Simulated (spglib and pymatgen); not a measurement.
Space group Pnma (No. 62); a = 7.170 Å, b = 4.461 Å, c = 11.558 Å, α = β = γ = 90.00°

```json
[
 {"atom": "Li", "site": "4c", "symmetry": ".m.", "x": "0.1241", "y": "0.2500", "z": "0.4403"},
 {"atom": "Sr", "site": "4c", "symmetry": ".m.", "x": "0.1374", "y": "0.2500", "z": "0.1443"},
 {"atom": "Ge", "site": "4c", "symmetry": ".m.", "x": "0.0353", "y": "0.2500", "z": "0.6616"},
 {"atom": "Ge", "site": "4c", "symmetry": ".m.", "x": "0.1923", "y": "0.2500", "z": "0.8555"}
]
```

Problem. Do the factor-group analysis of the Γ-point phonons.

Solution. Point group mmm, 16 atoms in the primitive cell, 48 modes. Γ = 8Ag + 4B1g + 8B2g + 4B3g + 4Au + 8B1u + 4B2u + 8B3u. Acoustic: B1u + B2u + B3u. IR active: 7B1u + 3B2u + 7B3u. Raman active: 8Ag + 4B1g + 8B2g + 4B3g. Silent: 4Au. (Labels as in phonopy's character tables, standard setting.)

Coordinates from mp-13139 of the Materials Project (computed, not measured). Worked out with spglib and pymatgen to 0.01 Å.
